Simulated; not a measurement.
These are PBE (plane waves, PAW) values and carry that method's errors.

Input of a path-integral MD segment:

Input for a build of the program from before 0.2:
```yaml
crystal:
  lattice:
    - [9.24, 0.0, 0.0]
    - [0.0, 9.24, 0.0]
    - [0.0, 0.0, 9.24]
  atoms:
    - { symbol: Li, position_ang: [0.96506116, 3.23940944, 3.48498592] }
    - { symbol: Li, position_ang: [1.05972117, 0.95214291, 3.49882829] }
    - { symbol: O, position_ang: [-0.22113412, -0.02726768, 0.02463098] }
    - { symbol: Li, position_ang: [0.96080027, 1.12772299, 1.20478172] }
    - { symbol: Li, position_ang: [0.96000552, 3.41897472, 1.15547866] }
    - { symbol: O, position_ang: [-0.21213873, 2.2102743, 2.32958974] }
    - { symbol: Li, position_ang: [3.25150045, 3.39728921, 1.23593573] }
    - { symbol: Li, position_ang: [3.2537443, 1.04217368, 1.20760027] }
    - { symbol: O, position_ang: [2.19399796, 0.02713087, 2.39615703] }
    - { symbol: Li, position_ang: [3.2366043, 1.13521205, 3.59201967] }
    - { symbol: Li, position_ang: [3.25479465, 3.41449669, 3.59070223] }
    - { symbol: O, position_ang: [2.11487268, 2.14287455, 0.02052943] }
    - { symbol: Li, position_ang: [1.00787612, 3.33108796, 8.18668477] }
    - { symbol: Li, position_ang: [0.89014986, 0.94714747, 8.06333452] }
    - { symbol: O, position_ang: [-0.0921844, -0.15003833, 4.53297379] }
    - { symbol: Li, position_ang: [1.08453587, 1.02793478, 5.80200958] }
    - { symbol: Li, position_ang: [0.974884, 3.21701946, 5.75981246] }
    - { symbol: O, position_ang: [-0.22684615, 2.19306155, 6.96308008] }
    - { symbol: Li, position_ang: [3.20411769, 3.11942569, 5.8470695] }
    - { symbol: Li, position_ang: [3.33325861, 0.95145265, 5.90084257] }
    - { symbol: O, position_ang: [2.13902259, -0.09921955, 6.95372739] }
    - { symbol: Li, position_ang: [3.23613853, 0.9591585, 8.12397243] }
    - { symbol: Li, position_ang: [3.30744081, 3.28915855, 8.19727159] }
    - { symbol: O, position_ang: [2.1767291, 2.19567739, 4.65420001] }
    - { symbol: Li, position_ang: [0.91936064, 7.88002688, 3.51696906] }
    - { symbol: Li, position_ang: [0.96556719, 5.63358748, 3.48813551] }
    - { symbol: O, position_ang: [-0.15375491, 4.46292316, 0.02703388] }
    - { symbol: Li, position_ang: [0.90678328, 5.67817034, 1.20394146] }
    - { symbol: Li, position_ang: [0.83293788, 8.09396023, 1.15957479] }
    - { symbol: O, position_ang: [-0.20514906, 6.75125189, 2.29778988] }
    - { symbol: Li, position_ang: [3.25610007, 8.13415438, 1.20651572] }
    - { symbol: Li, position_ang: [3.13057241, 5.77131721, 1.17064962] }
    - { symbol: O, position_ang: [2.08716595, 4.53215246, 2.35504882] }
    - { symbol: Li, position_ang: [3.15044084, 5.60948434, 3.52293694] }
    - { symbol: Li, position_ang: [3.19826465, 8.09076408, 3.58915] }
    - { symbol: O, position_ang: [2.16216467, 6.93049355, 0.02929459] }
    - { symbol: Li, position_ang: [1.03736682, 8.01620723, 8.20152037] }
    - { symbol: Li, position_ang: [1.12608095, 5.59542063, 8.04363111] }
    - { symbol: O, position_ang: [-0.19087555, 4.50221918, 4.66694081] }
    - { symbol: Li, position_ang: [0.96682455, 5.66326013, 5.77348193] }
    - { symbol: Li, position_ang: [0.89086958, 8.0361256, 6.03403644] }
    - { symbol: O, position_ang: [-0.13936914, 6.75995518, 7.11803941] }
    - { symbol: Li, position_ang: [3.23904336, 7.89466621, 5.85923046] }
    - { symbol: Li, position_ang: [3.14015356, 5.62125019, 5.89580737] }
    - { symbol: O, position_ang: [2.08782331, 4.40457238, 6.94698736] }
    - { symbol: Li, position_ang: [3.38862493, 5.68996448, 8.12368536] }
    - { symbol: Li, position_ang: [3.28300858, 7.88736725, 8.05861566] }
    - { symbol: O, position_ang: [2.12221506, 6.82243395, 4.85017129] }
    - { symbol: Li, position_ang: [5.63693899, 3.26381409, 3.42157402] }
    - { symbol: Li, position_ang: [5.5595023, 0.93701188, 3.54116177] }
    - { symbol: O, position_ang: [4.33255912, -0.03924131, 0.00203697] }
    - { symbol: Li, position_ang: [5.59537781, 1.15255735, 1.25027003] }
    - { symbol: Li, position_ang: [5.51580588, 3.35875781, 1.13378652] }
    - { symbol: O, position_ang: [4.39400751, 2.22175173, 2.30455355] }
    - { symbol: Li, position_ang: [7.74223402, 3.35677777, 1.26106028] }
    - { symbol: Li, position_ang: [7.70797082, 1.06698135, 1.20930141] }
    - { symbol: O, position_ang: [6.77628114, -0.11894145, 2.31693241] }
    - { symbol: Li, position_ang: [7.92832288, 0.98055891, 3.52182804] }
    - { symbol: Li, position_ang: [7.98140031, 3.27228118, 3.57671999] }
    - { symbol: O, position_ang: [6.68783352, 2.19100353, -0.00300112] }
    - { symbol: Li, position_ang: [5.53854322, 3.27981193, 8.13054213] }
    - { symbol: Li, position_ang: [5.59274341, 0.90516606, 8.25220333] }
    - { symbol: O, position_ang: [4.48554611, -0.13227457, 4.71526424] }
    - { symbol: Li, position_ang: [5.72626839, 1.11350491, 5.91347268] }
    - { symbol: Li, position_ang: [5.48315113, 3.36063065, 5.93438724] }
    - { symbol: O, position_ang: [4.46894775, 2.17722759, 7.05492861] }
    - { symbol: Li, position_ang: [7.89400283, 3.35181183, 5.91162541] }
    - { symbol: Li, position_ang: [8.03142213, 1.15418531, 5.89579137] }
    - { symbol: O, position_ang: [6.83794622, -0.06414309, 7.00750051] }
    - { symbol: Li, position_ang: [7.89408255, 1.05595967, 8.21743108] }
    - { symbol: Li, position_ang: [7.86429737, 3.30148705, 8.16723857] }
    - { symbol: O, position_ang: [6.72286487, 2.20703415, 4.66659727] }
    - { symbol: Li, position_ang: [5.46326974, 7.82425975, 3.34148451] }
    - { symbol: Li, position_ang: [5.49435466, 5.49778646, 3.47622094] }
    - { symbol: O, position_ang: [4.33315566, 4.61462965, 0.08267759] }
    - { symbol: Li, position_ang: [5.42043188, 5.75132205, 1.2193042] }
    - { symbol: Li, position_ang: [5.64429951, 8.02073031, 1.15320665] }
    - { symbol: O, position_ang: [4.38731246, 6.79019441, 2.36111682] }
    - { symbol: Li, position_ang: [7.87743996, 8.04457359, 1.1113502] }
    - { symbol: Li, position_ang: [7.9125277, 5.53100658, 1.26861871] }
    - { symbol: O, position_ang: [6.7072047, 4.47996774, 2.40127748] }
    - { symbol: Li, position_ang: [7.69054226, 5.63200822, 3.54065581] }
    - { symbol: Li, position_ang: [7.96038062, 7.9554944, 3.35540619] }
    - { symbol: O, position_ang: [6.60883068, 6.73494237, 0.06641664] }
    - { symbol: Li, position_ang: [5.57442762, 7.84920068, 7.99860296] }
    - { symbol: Li, position_ang: [5.56457777, 5.57866331, 8.07359657] }
    - { symbol: O, position_ang: [4.39539575, 4.45935519, 4.64606816] }
    - { symbol: Li, position_ang: [5.66788258, 5.58068134, 5.76358544] }
    - { symbol: Li, position_ang: [5.70935418, 7.92665703, 5.66846444] }
    - { symbol: O, position_ang: [4.42566796, 6.79848121, 6.95374906] }
    - { symbol: Li, position_ang: [8.04936546, 8.05439633, 5.68859257] }
    - { symbol: Li, position_ang: [8.00383346, 5.62390424, 5.93279872] }
    - { symbol: O, position_ang: [6.66215588, 4.45357482, 6.96127249] }
    - { symbol: Li, position_ang: [8.0057789, 5.53619862, 8.24862087] }
    - { symbol: Li, position_ang: [7.89932402, 7.98264438, 8.16389128] }
    - { symbol: O, position_ang: [6.81186827, 6.7691225, 4.72499484] }
kpoints:
  mp_grid: { grid: [1, 1, 1] }
basis:
  ecutwfc: 420
  ecutrho_ratio: 4
  xc_grid: 2
hamiltonian:
  xc: pbe
  pseudopotentials: { kind: paw }
scf:
  occupations: { method: fermi_dirac, width: 0.0259 }
  n_bands: 210
  lower_state_search: "off"
md:
  timestep: 1.0
  n_steps: 210
  ensemble: nvt_langevin
  temperature: 300.0
  friction: 0.0246
  initial_velocities: maxwell_boltzmann
  seed: 659877
  beads: auto
  quantum_up_to: 820.0
output:
  stress: true
```

Lines of its output, one a step:

```
6 beads hold the quantum spread of springs up to 820 cm⁻¹ to 0.57 % (root mean square; 1.6 % at the most)
md step     0: t =     0.00 fs  T =   296.9 K  F+E_penalty+E_count = -31352.16714789 eV  E_kin = 3.683910 eV  of the centre of 6 beads  E_kin of the nuclei = 3.722688 eV  beads 0.0000 Å about it  conserved = -31330.32903343 eV  P_inst = 2.1650 GPa  (7 SCF iter…
md step     1: t =     1.00 fs  T =   299.6 K  F+E_penalty+E_count = -31352.13514561 eV  E_kin = 3.717279 eV  of the centre of 6 beads  E_kin of the nuclei = 3.756861 eV  beads 0.0106 Å about it  conserved = -31330.32904217 eV  P_inst = 2.1811 GPa  (47 SCF ite…
md step     2: t =     2.00 fs  T =   311.7 K  F+E_penalty+E_count = -31352.04282612 eV  E_kin = 3.867464 eV  of the centre of 6 beads  E_kin of the nuclei = 3.848777 eV  beads 0.0201 Å about it  conserved = -31330.32919124 eV  P_inst = 2.2286 GPa  (46 SCF ite…
md step     3: t =     3.00 fs  T =   313.5 K  F+E_penalty+E_count = -31351.91191731 eV  E_kin = 3.889852 eV  of the centre of 6 beads  E_kin of the nuclei = 3.977588 eV  beads 0.0285 Å about it  conserved = -31330.32877878 eV  P_inst = 2.2977 GPa  (46 SCF ite…
md step     4: t =     4.00 fs  T =   302.1 K  F+E_penalty+E_count = -31351.75635088 eV  E_kin = 3.749108 eV  of the centre of 6 beads  E_kin of the nuclei = 4.127750 eV  beads 0.0359 Å about it  conserved = -31330.32823208 eV  P_inst = 2.3790 GPa  (46 SCF ite…
md step     5: t =     5.00 fs  T =   307.0 K  F+E_penalty+E_count = -31351.60641085 eV  E_kin = 3.810071 eV  of the centre of 6 beads  E_kin of the nuclei = 4.277255 eV  beads 0.0421 Å about it  conserved = -31330.32691892 eV  P_inst = 2.4583 GPa  (45 SCF ite…
md step     6: t =     6.00 fs  T =   307.0 K  F+E_penalty+E_count = -31351.47752812 eV  E_kin = 3.809922 eV  of the centre of 6 beads  E_kin of the nuclei = 4.407484 eV  beads 0.0472 Å about it  conserved = -31330.32760000 eV  P_inst = 2.5314 GPa  (46 SCF ite…
md step     7: t =     7.00 fs  T =   303.0 K  F+E_penalty+E_count = -31351.35530206 eV  E_kin = 3.759632 eV  of the centre of 6 beads  E_kin of the nuclei = 4.527906 eV  beads 0.0514 Å about it  conserved = -31330.32818574 eV  P_inst = 2.6035 GPa  (47 SCF ite…
md step     8: t =     8.00 fs  T =   305.3 K  F+E_penalty+E_count = -31351.23584804 eV  E_kin = 3.788644 eV  of the centre of 6 beads  E_kin of the nuclei = 4.638734 eV  beads 0.0549 Å about it  conserved = -31330.32810397 eV  P_inst = 2.6754 GPa  (46 SCF ite…
md step     9: t =     9.00 fs  T =   313.5 K  F+E_penalty+E_count = -31351.12759072 eV  E_kin = 3.889980 eV  of the centre of 6 beads  E_kin of the nuclei = 4.728749 eV  beads 0.0576 Å about it  conserved = -31330.32921719 eV  P_inst = 2.7414 GPa  (46 SCF ite…
md step    10: t =    10.00 fs  T =   321.2 K  F+E_penalty+E_count = -31351.01875870 eV  E_kin = 3.985308 eV  of the centre of 6 beads  E_kin of the nuclei = 4.804143 eV  beads 0.0598 Å about it  conserved = -31330.32945831 eV  P_inst = 2.8026 GPa  (48 SCF ite…
md step    11: t =    11.00 fs  T =   320.1 K  F+E_penalty+E_count = -31350.89225676 eV  E_kin = 3.972178 eV  of the centre of 6 beads  E_kin of the nuclei = 4.881645 eV  beads 0.0618 Å about it  conserved = -31330.32941485 eV  P_inst = 2.8691 GPa  (47 SCF ite…
md step    12: t =    12.00 fs  T =   314.7 K  F+E_penalty+E_count = -31350.75898360 eV  E_kin = 3.904969 eV  of the centre of 6 beads  E_kin of the nuclei = 4.955188 eV  beads 0.0637 Å about it  conserved = -31330.32886723 eV  P_inst = 2.9366 GPa  (46 SCF ite…
md step    13: t =    13.00 fs  T =   312.7 K  F+E_penalty+E_count = -31350.63083488 eV  E_kin = 3.880486 eV  of the centre of 6 beads  E_kin of the nuclei = 5.011250 eV  beads 0.0651 Å about it  conserved = -31330.32900031 eV  P_inst = 2.9998 GPa  (44 SCF ite…
md step    14: t =    14.00 fs  T =   313.2 K  F+E_penalty+E_count = -31350.50923488 eV  E_kin = 3.886488 eV  of the centre of 6 beads  E_kin of the nuclei = 5.050997 eV  beads 0.0662 Å about it  conserved = -31330.32947958 eV  P_inst = 3.0574 GPa  (46 SCF ite…
md step    15: t =    15.00 fs  T =   306.0 K  F+E_penalty+E_count = -31350.39529981 eV  E_kin = 3.797100 eV  of the centre of 6 beads  E_kin of the nuclei = 5.071847 eV  beads 0.0667 Å about it  conserved = -31330.32944658 eV  P_inst = 3.1085 GPa  (47 SCF ite…
md step    16: t =    16.00 fs  T =   290.2 K  F+E_penalty+E_count = -31350.28647252 eV  E_kin = 3.600708 eV  of the centre of 6 beads  E_kin of the nuclei = 5.079422 eV  beads 0.0669 Å about it  conserved = -31330.32884615 eV  P_inst = 3.1569 GPa  (47 SCF ite…
md step    17: t =    17.00 fs  T =   278.5 K  F+E_penalty+E_count = -31350.19035397 eV  E_kin = 3.456222 eV  of the centre of 6 beads  E_kin of the nuclei = 5.075900 eV  beads 0.0668 Å about it  conserved = -31330.32897513 eV  P_inst = 3.1977 GPa  (46 SCF ite…
md step    18: t =    18.00 fs  T =   269.8 K  F+E_penalty+E_count = -31350.11150326 eV  E_kin = 3.348147 eV  of the centre of 6 beads  E_kin of the nuclei = 5.070984 eV  beads 0.0667 Å about it  conserved = -31330.32828563 eV  P_inst = 3.2289 GPa  (47 SCF ite…
md step    19: t =    19.00 fs  T =   255.4 K  F+E_penalty+E_count = -31350.04346998 eV  E_kin = 3.168766 eV  of the centre of 6 beads  E_kin of the nuclei = 5.071732 eV  beads 0.0666 Å about it  conserved = -31330.32762818 eV  P_inst = 3.2568 GPa  (44 SCF ite…
md step    20: t =    20.00 fs  T =   250.7 K  F+E_penalty+E_count = -31349.99129267 eV  E_kin = 3.110573 eV  of the centre of 6 beads  E_kin of the nuclei = 5.074772 eV  beads 0.0665 Å about it  conserved = -31330.32779595 eV  P_inst = 3.2783 GPa  (45 SCF ite…
md step    21: t =    21.00 fs  T =   254.9 K  F+E_penalty+E_count = -31349.96602329 eV  E_kin = 3.162643 eV  of the centre of 6 beads  E_kin of the nuclei = 5.078200 eV  beads 0.0666 Å about it  conserved = -31330.32823642 eV  P_inst = 3.2896 GPa  (46 SCF ite…
md step    22: t =    22.00 fs  T =   258.4 K  F+E_penalty+E_count = -31349.96401749 eV  E_kin = 3.206886 eV  of the centre of 6 beads  E_kin of the nuclei = 5.087599 eV  beads 0.0669 Å about it  conserved = -31330.32753523 eV  P_inst = 3.2935 GPa  (48 SCF ite…
md step    23: t =    23.00 fs  T =   255.9 K  F+E_penalty+E_count = -31349.99052336 eV  E_kin = 3.175459 eV  of the centre of 6 beads  E_kin of the nuclei = 5.091062 eV  beads 0.0672 Å about it  conserved = -31330.32831878 eV  P_inst = 3.2874 GPa  (48 SCF ite…
md step    24: t =    24.00 fs  T =   267.8 K  F+E_penalty+E_count = -31350.04401551 eV  E_kin = 3.323634 eV  of the centre of 6 beads  E_kin of the nuclei = 5.086105 eV  beads 0.0673 Å about it  conserved = -31330.32906075 eV  P_inst = 3.2730 GPa  (47 SCF ite…
md step    25: t =    25.00 fs  T =   279.3 K  F+E_penalty+E_count = -31350.10541801 eV  E_kin = 3.465824 eV  of the centre of 6 beads  E_kin of the nuclei = 5.092630 eV  beads 0.0676 Å about it  conserved = -31330.32993282 eV  P_inst = 3.2569 GPa  (47 SCF ite…
md step    26: t =    26.00 fs  T =   281.1 K  F+E_penalty+E_count = -31350.16075554 eV  E_kin = 3.487614 eV  of the centre of 6 beads  E_kin of the nuclei = 5.115622 eV  beads 0.0680 Å about it  conserved = -31330.32947573 eV  P_inst = 3.2465 GPa  (46 SCF ite…
md step    27: t =    27.00 fs  T =   300.8 K  F+E_penalty+E_count = -31350.22295478 eV  E_kin = 3.732163 eV  of the centre of 6 beads  E_kin of the nuclei = 5.143004 eV  beads 0.0685 Å about it  conserved = -31330.32868698 eV  P_inst = 3.2320 GPa  (47 SCF ite…
md step    28: t =    28.00 fs  T =   313.8 K  F+E_penalty+E_count = -31350.30329306 eV  E_kin = 3.894250 eV  of the centre of 6 beads  E_kin of the nuclei = 5.156027 eV  beads 0.0687 Å about it  conserved = -31330.32967888 eV  P_inst = 3.2042 GPa  (47 SCF ite…
md step    29: t =    29.00 fs  T =   320.8 K  F+E_penalty+E_count = -31350.39842957 eV  E_kin = 3.981039 eV  of the centre of 6 beads  E_kin of the nuclei = 5.152791 eV  beads 0.0689 Å about it  conserved = -31330.32906546 eV  P_inst = 3.1710 GPa  (47 SCF ite…
md step    30: t =    30.00 fs  T =   319.3 K  F+E_penalty+E_count = -31350.49458523 eV  E_kin = 3.962228 eV  of the centre of 6 beads  E_kin of the nuclei = 5.143167 eV  beads 0.0690 Å about it  conserved = -31330.32938676 eV  P_inst = 3.1373 GPa  (48 SCF ite…
md step    31: t =    31.00 fs  T =   328.2 K  F+E_penalty+E_count = -31350.58063603 eV  E_kin = 4.072252 eV  of the centre of 6 beads  E_kin of the nuclei = 5.135905 eV  beads 0.0693 Å about it  conserved = -31330.32924694 eV  P_inst = 3.1045 GPa  (47 SCF ite…
md step    32: t =    32.00 fs  T =   347.1 K  F+E_penalty+E_count = -31350.66163531 eV  E_kin = 4.307149 eV  of the centre of 6 beads  E_kin of the nuclei = 5.127980 eV  beads 0.0693 Å about it  conserved = -31330.33026957 eV  P_inst = 3.0724 GPa  (46 SCF ite…
md step    33: t =    33.00 fs  T =   344.5 K  F+E_penalty+E_count = -31350.73320416 eV  E_kin = 4.275494 eV  of the centre of 6 beads  E_kin of the nuclei = 5.117080 eV  beads 0.0692 Å about it  conserved = -31330.33000275 eV  P_inst = 3.0427 GPa  (46 SCF ite…
md step    34: t =
```
